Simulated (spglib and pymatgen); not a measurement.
Space group Pbcn (No. 60); a = 6.3045 Å, b = 7.6589 Å, c = 6.9365 Å, α = 90.00°, β = 90.00°, γ = 90.00°

| atom | site | symmetry | x | y | z |
|---|---|---|---|---|---|
| Ca | 4c | .2. | 0.0000 | 0.1532 | 0.7500 |
| Cl | 8d | 1 | 0.2370 | 0.1087 | 0.4216 |

Task: Compute the powder pattern for neutron radiation (λ = 1.5401 Å).

Result: Simulated powder pattern, neutron, λ = 1.5401 Å (kinematic, ideal powder, no thermal factors, coherent scattering alone; the 30 strongest lines at most, above 1 %, up to 2θ = 90°):

| 2θ (°) | I/Imax (%) | hkl |
|---|---|---|
| 28.28 | 21 | (200) |
| 29.36 | 49 | (102) |
| 30.16 | 100 | (121) |
| 38.55 | 27 | (202) |
| 39.18 | 39 | (221) |
| 45.79 | 46 | (023) |
| 47.43 | 18 | (040) |
| 50.74 | 17 | (302) |
| 51.25 | 37 | (321) |
| 54.69 | 28 | (223)+(042) |
| 54.85 | 20 | (104) |
| 56.14 | 12 | (240) |
| 56.76 | 26 | (142) |
| 58.49 | 15 | (400) |
| 62.70 | 18 | (242) |
| 70.30 | 13 | (304) |
| 70.41 | 9.9 | (243) |
| 71.98 | 17 | (342) |
| 74.15 | 18 | (125) |
| 75.39 | 21 | (144) |
| 77.30 | 39 | (423) |
| 77.43 | 15 | (161) |
| 78.51 | 16 | (440) |
| 79.42 | 20 | (225) |
| 81.21 | 8.5 | (260) |
| 81.46 | 17 | (521) |
| 83.53 | 10 | (006) |
| 87.12 | 11 | (063) |
| 88.03 | 14 | (325) |
| 89.22 | 17 | (344) |

Structure: Materials Project mp-571642, relaxed with DFT. Worked out with spglib and pymatgen to 0.01 Å.
